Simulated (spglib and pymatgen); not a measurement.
## Mo2SeS3 in P3m1

```cif
data_Mo2S3Se
_chemical_formula_sum 'Mo2 Se1 S3'
_space_group_name_H-M_alt 'P3m1'
_space_group_IT_number 156
_space_group_name_Hall 'P 3 -2"'
_cell_length_a 3.21728
_cell_length_b 3.21728
_cell_length_c 13.09157
_cell_angle_alpha 90.000
_cell_angle_beta 90.000
_cell_angle_gamma 120.000
loop_
_atom_site_label
_atom_site_type_symbol
_atom_site_symmetry_multiplicity
_atom_site_Wyckoff_symbol
_atom_site_fract_x
_atom_site_fract_y
_atom_site_fract_z
_atom_site_occupancy
Mo1 Mo 1 b 0.33333 0.66667 0.74772 1
Mo2 Mo 1 a 0.00000 0.00000 0.25673 1
Se1 Se 1 b 0.33333 0.66667 0.12667 1
S1 S 1 a 0.00000 0.00000 0.86545 1
S2 S 1 a 0.00000 0.00000 0.62992 1
S3 S 1 b 0.33333 0.66667 0.37353 1
```

Problem. How many optical modes are there at Γ, of which symmetry, and which show in IR and Raman spectra?

Solution. Point group 3m, 6 atoms in the primitive cell, 18 modes. Γ = 6A1 + 6E. Acoustic: A1 + E. IR active: 5A1 + 5E. Raman active: 5A1 + 5E. Silent: none. (Labels as in phonopy's character tables, standard setting.)

Coordinates from mp-1221485 of the Materials Project (computed, not measured). By spglib and pymatgen, symprec 0.01 Å.
